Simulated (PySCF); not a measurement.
Gas-phase reaction: 4 Cl2 + C2H4 + 2 C ⇌ 4 CHCl2

Method: PySCF energies plus ideal-gas RRHO corrections (1 bar). † marks an energy on the PBE0/def2-TZVP geometry and frequencies; other levels use their own. MP2 and CCSD(T) freeze the core. Open shells (unrestricted): C (multiplicity 3), CHCl2 (multiplicity 2); the rest are closed-shell singlets. Spin-orbit splitting is ignored; it lowers the true energy and changes the entropy of C. B3LYP is the form with VWN-RPA correlation. CHCl2: computed as isolated molecules; such fragments, hydroxides, amides, oligomers or adducts are transient or little studied in the gas. MP2 isn't extrapolated to the basis-set limit. CCSD(T) isn't extrapolated to the basis-set limit.

PBE0/def2-TZVP gives ΔH°(298 K) = -1244 kJ.

Question: What do CCSD(T)/def2-SVP†, MP2/def2-SVP†, B3LYP/def2-TZVP† give?

Answer: CCSD(T)/def2-SVP†: -1135 kJ; MP2/def2-SVP†: -1209 kJ; B3LYP/def2-TZVP†: -1136 kJ. For scale, ΔH°(298 K) is -1244 kJ at this level, -1150 kJ at ωB97M-V/def2-TZVP†, and runs from -1437 to -935 kJ over the 20 levels computed († marks an energy on the PBE0/def2-TZVP geometry).
